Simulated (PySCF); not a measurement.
One ligand Y is varied and pulled off as a radical: Cd(OCH3)1–Y. Isolated molecules, 0 K electronic values unless said otherwise. One relaxed conformer stands for each flexible species; it need not be the lowest. Multiplicities are imposed; where one is given, others were not computed. Strings in code marks are SMILES.

Calculation: TPSSh-D3(BJ)/def2-TZVP // r2SCAN-D4/def2-SVP (PySCF). All candidates: neutral, multiplicity 1. 

LUMO: -1.84 eV
HOMO–LUMO gap: 4.51 eV
HOMO: -6.35 eV

Question: Identify which member has these values.
A) [Cd(OCH3)(NH2)]
B) [Cd(OCH3)(CH3)]
C) [Cd(OCH3)2]
D) [Cd(OCH3)(F)]

Answer: C, [Cd(OCH3)2]. The others give [Cd(OCH3)(CH3)]: -0.85 eV, 5.10 eV, -5.96 eV; [Cd(OCH3)(NH2)]: -1.37 eV, 4.68 eV, -6.05 eV; [Cd(OCH3)(F)]: -2.24 eV, 4.50 eV, -6.75 eV
